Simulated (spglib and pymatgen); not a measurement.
An unreduced description of a crystal follows.

```xyz
12
Lattice="0.0000 -3.7330 0.0000 3.7330 0.0000 10.1450 -3.7330 0.0000 10.1450" Properties=species:S:1:pos:R:3 pbc="T T T"
Ge    -0.8812    -3.3802    11.4017
Ge    -2.7477    -1.5137    11.4017
Ge     2.8518    -3.3802    11.4017
Ge     0.9853    -1.5137    11.4017
Hf     2.8519    -1.5137     9.2874
Hf     0.9853    -3.3802    13.5161
Hf    -0.8812    -1.5137     9.2874
Hf     0.9853    -3.3802     3.3711
Te     0.9853    -3.3802     7.9545
Te    -0.8812    -1.5137     4.7040
Te    -0.8812    -1.5137    14.8490
Te    -2.7477    -3.3802     7.9545
```

What is the symmetry of this crystal? Give space group, standard cell and sites.

Tetragonal, point group 4/mmm, Pearson symbol tP6; the primitive cell holds 6 atoms. Sites, in one of the equivalent choices of origin:

Space group P4/nmm, origin choice 1 (No. 129); a = b = 3.733 Å, c = 10.145 Å, α = β = γ = 90.00°

```csv
atom,site,symmetry,x,y,z
Hf,2c,4mm,0.5000,0.0000,0.2084
Ge,2a,-4m2,0.0000,0.0000,0.0000
Te,2c,4mm,0.0000,0.5000,0.3398
```

Coordinates from mp-13964 of the Materials Project (computed, not measured). Analysis: spglib and pymatgen, 0.01 Å.
